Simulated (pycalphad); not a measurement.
An equivalent pycalphad script:

```python
from pycalphad import Database, equilibrium, calculate, variables as v
import numpy as np
db = Database('COST507.tdb')
comps = ['AL', 'LI', 'VA']
phases = ['AL2LI3', 'AL4LI9', 'ALLI', 'BCC_A2', 'FCC_A1', 'LIQUID']
eq = equilibrium(db, comps, phases, {v.X('LI'): 0.3668, v.T: np.arange(1600, 349, -25), v.P: 101325, v.N: 1}, output=['HM', 'SM'])
```

Source of the numbers: pycalphad with the COST 507 light-alloy database (1999); pressure 1 atm. The database dates from 1999; later assessments differ in places, in temperatures and in the compounds included. Amounts are mole fractions of atoms. Diffusion is slow at the low end, where real alloys seldom reach equilibrium.

Results at three of the temperatures:

```
T = 1250.00 K, P = 101325 Pa, N = 1 mol of atoms
G = -73401 J/mol, H = 27021 J/mol, S = 80.34 J/(mol K)  (SER reference)
chemical potentials (J/mol): Al -67830, Li -83020
phase             fraction      x(Al)      x(Li)
LIQUID              1.0000     0.6332     0.3668
```

```
T = 1000.00 K, P = 101325 Pa, N = 1 mol of atoms
G = -54141 J/mol, H = 19353 J/mol, S = 73.49 J/(mol K)  (SER reference)
chemical potentials (J/mol): Al -47726, Li -65216
phase             fraction      x(Al)      x(Li)
LIQUID              1.0000     0.6332     0.3668
```

```
T = 900.00 K, P = 101325 Pa, N = 1 mol of atoms
G = -47123 J/mol, H = 10066 J/mol, S = 63.54 J/(mol K)  (SER reference)
chemical potentials (J/mol): Al -38517, Li -61979
phase             fraction      x(Al)      x(Li)
LIQUID              0.5913     0.7023     0.2977
ALLI                0.4087     0.5333     0.4667
```

Changes of the phase set, refined by bisection:

```csv
T (°C),phases above,phases below
669.7,LIQUID,ALLI + LIQUID
595.6,ALLI + LIQUID,ALLI + FCC_A1
```

Database names, with the compositions (at.%) that they take in these runs: ALLI: Al 52-54 Li 46-48. FCC_A1 is fcc.
